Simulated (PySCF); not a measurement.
Gas-phase reaction: 3 H₃SiCCH + CH₄ ⇌ 3 CH₃SiH + 4 CH

Energies from PySCF, thermal terms from the rigid-rotor harmonic-oscillator model, ideal gas at 1 bar. † marks an energy on the PBE0/def2-TZVP geometry and frequencies; other levels use their own. 6-31G* has spherical d functions here. Open shells (unrestricted): CH (multiplicity 2, electronic degeneracy 4); the rest are closed-shell singlets. Spin-orbit splitting is ignored; it lowers the true energy and changes the entropy of CH. B3LYP is the form with VWN-RPA correlation. CH₃SiH: computed as isolated molecules; such fragments, hydroxides, amides, oligomers or adducts are transient or little studied in the gas. The harmonic model lacks anharmonicity and excited electronic states, which grow with temperature; levels with a mode under 35 cm⁻¹ are left out. Internal rotation in CH₃SiH is treated as a harmonic vibration of one conformer, which makes the entropy rough. Warning, spin contamination: CH (B3LYP/def2-TZVP†, M06-2X/def2-TZVP†, PBE/def2-SVP, PBE/def2-TZVP†, r2SCAN/def2-TZVP†, ωB97M-V/def2-TZVP†).

```
level               ΔE electronic, kJ  ΔH°(298 K), kJ  ΔS°(298 K), J/K  ΔG°(1000 K), kJ
------------------  -----------------  --------------  ---------------  ---------------
B3LYP/6-31G*                     2353            2309              520             1783
B3LYP/def2-TZVP†                 2374            2331              524             1800
M06-2X/def2-TZVP†                2413            2370              524             1839
PBE/def2-SVP                     2483            2440              529             1905
PBE/def2-TZVP†                   2466            2423              524             1892
r2SCAN/def2-TZVP†                2454            2410              524             1880
ωB97M-V/def2-TZVP†               2389            2345              524             1815
```
ΔH° is lowest at B3LYP/6-31G* and highest at PBE/def2-SVP. No reference value is set beside these.
